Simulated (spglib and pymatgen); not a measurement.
```cif
data_Ga10W4
_chemical_formula_sum 'Ga10 W4'
_space_group_name_H-M_alt 'P4/mbm'
_space_group_IT_number 127
_space_group_name_Hall '-P 4 2ab'
_cell_length_a 9.17998
_cell_length_b 9.17998
_cell_length_c 2.73462
_cell_angle_alpha 90.000
_cell_angle_beta 90.000
_cell_angle_gamma 90.000
loop_
_atom_site_label
_atom_site_type_symbol
_atom_site_symmetry_multiplicity
_atom_site_Wyckoff_symbol
_atom_site_fract_x
_atom_site_fract_y
_atom_site_fract_z
_atom_site_occupancy
Ga1 Ga 2 d 0.00000 0.50000 0.00000 1
Ga2 Ga 8 i 0.20094 0.05972 0.00000 1
W1 W 4 h 0.17933 0.32067 0.50000 1
```

Task: Decompose the zone-centre vibrations into irreducible representations and say which are IR or Raman active.

Result: Point group 4/mmm, 14 atoms in the primitive cell, 42 modes. Γ = 3A1g + 3A2g + 3B1g + 3B2g + 3Eg + A1u + 3A2u + 3B1u + B2u + 8Eu. Acoustic: A2u + Eu. IR active: 2A2u + 7Eu. Raman active: 3A1g + 3B1g + 3B2g + 3Eg. Silent: 3A2g + A1u + 3B1u + B2u. (Labels as in phonopy's character tables, standard setting.)

The structure is the DFT-relaxed one (GGA, GGA+U or r2SCAN) of Materials Project entry mp-1103522. (spglib and pymatgen; tolerance 0.01 Å.)
